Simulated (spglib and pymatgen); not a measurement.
# FeSeO$_{3}$F: one structure

Given:

```
FeSeO3F
1.0
    5.05116     0.00000     0.00000
    0.00000     5.27529     0.00000
   -3.41303     0.00000    12.04366
Fe Se O F
4 4 12 4
Direct
  0.61422   0.25374   0.07137
  0.38578   0.74626   0.92863
  0.38578   0.75374   0.42863
  0.61422   0.24626   0.57137
  0.81891   0.35782   0.33377
  0.18109   0.64218   0.66623
  0.18109   0.85782   0.16623
  0.81891   0.14218   0.83377
  0.01951   0.62694   0.34621
  0.98049   0.37306   0.65379
  0.98049   0.12694   0.15379
  0.01951   0.87306   0.84621
  0.61356   0.43872   0.42457
  0.38644   0.56128   0.57543
  0.38644   0.93872   0.07543
  0.61356   0.06128   0.92457
  0.58466   0.42312   0.20852
  0.41534   0.57688   0.79148
  0.41534   0.92312   0.29148
  0.58466   0.07688   0.70852
  0.74057   0.56496   0.00957
  0.25943   0.43504   0.99043
  0.25943   0.06496   0.49043
  0.74057   0.93504   0.50957
```

Task: Reduce this cell to its standard setting and name the space group.

Result: Monoclinic, point group 2/m, Pearson symbol mP24; the primitive cell holds 24 atoms. Sites, in one of the equivalent choices of origin:

Space group P2₁/c (No. 14); a = 5.051 Å, b = 5.275 Å, c = 12.518 Å, α = γ = 90.00°, β = 105.82°

| atom | site | symmetry | x | y | z |
|---|---|---|---|---|---|
| Fe | 4e | 1 | 0.6142 | 0.2537 | 0.0714 |
| Se | 4e | 1 | 0.1811 | 0.8578 | 0.1662 |
| O | 4e | 1 | 0.0195 | 0.6269 | 0.3462 |
| O | 4e | 1 | 0.3864 | 0.9387 | 0.0754 |
| O | 4e | 1 | 0.5847 | 0.4231 | 0.2085 |
| F | 4e | 1 | 0.2594 | 0.0650 | 0.4904 |

Structure: Materials Project mp-1190442, relaxed with DFT. Worked out with spglib and pymatgen to 0.01 Å.
